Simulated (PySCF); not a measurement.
Gas-phase reaction: 3 H2CSiH2 = (CH3)2SiH2 + Si2C + 4 H

Computed with PySCF and rigid-rotor harmonic-oscillator thermochemistry at 1 bar. † marks an energy on the PBE0/def2-TZVP geometry and frequencies. MP2 freezes the core. Open shells (unrestricted): H (multiplicity 2); the rest are closed-shell singlets. H2CSiH2: computed as isolated molecules; such fragments, hydroxides, amides, oligomers or adducts are transient or little studied in the gas. MP2 isn't extrapolated to the basis-set limit.

MP2/def2-TZVPP† gives ΔH°(298 K) = 702 kJ.

Q: What do PBE0/def2-SVP†, ωB97X-V/def2-TZVP†, M06-2X/def2-TZVP† give?

A: PBE0/def2-SVP†: 732 kJ; ωB97X-V/def2-TZVP†: 766 kJ; M06-2X/def2-TZVP†: 731 kJ. For scale, ΔH°(298 K) is 702 kJ at this level, 747 kJ at ωB97M-V/def2-TZVP†, and runs from 509 to 1135 kJ over the 20 levels computed.
